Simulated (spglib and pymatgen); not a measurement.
# SrLiNiF6 in P-31c

Space group P-31c (No. 163); a = 5.2232 Å, b = 5.2232 Å, c = 10.4701 Å, α = 90.00°, β = 90.00°, γ = 120.00°

```csv
atom,site,symmetry,x,y,z
Li,2c,3.2,0.3333,0.6667,0.2500
Sr,2b,-3..,0.0000,0.0000,0.0000
Ni,2d,3.2,0.6667,0.3333,0.2500
F,12i,1,0.3775,0.0199,0.1457
```

Question: Decompose the zone-centre vibrations into irreducible representations and say which are IR or Raman active.

Answer: Point group -3m, 18 atoms in the primitive cell, 54 modes. Γ = 3A1g + 5A2g + 8Eg + 4A1u + 6A2u + 10Eu. Acoustic: A2u + Eu. IR active: 5A2u + 9Eu. Raman active: 3A1g + 8Eg. Silent: 5A2g + 4A1u. (Labels as in phonopy's character tables, standard setting.)

Coordinates from mp-559663 of the Materials Project (computed, not measured). By spglib and pymatgen, symprec 0.01 Å.
